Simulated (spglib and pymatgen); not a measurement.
Space group Pm-3m (No. 221); a = b = c = 4.481 Å, α = β = γ = 90.00°

```tsv
atom	site	symmetry	x	y	z
Mg	1a	m-3m	0.0000	0.0000	0.0000
Zr	3c	4/mm.m	0.0000	0.5000	0.5000
```

All Mg atoms are moved by 0.15 Å along [001], the rest is kept.

Q: What space group results, and how do the sites split?

A: Tetragonal, point group 4mm (order 8, from 48), Pearson symbol tP4. Geometry alone; nothing is said of energy. Sites in one of the equivalent settings:

Space group P4mm (No. 99); a = 4.4806 Å, b = 4.4806 Å, c = 4.4806 Å, α = 90.00°, β = 90.00°, γ = 90.00°

```
atom  site  symmetry       x       y       z
----  ----  --------  ------  ------  ------
Mg      1a       4mm  0.0000  0.0000  0.0335
Zr      1b       4mm  0.5000  0.5000  0.0000
Zr      2c      2mm.  0.0000  0.5000  0.5000
```

Coordinates from mp-1094768 of the Materials Project (computed, not measured). By spglib and pymatgen, symprec 0.01 Å.
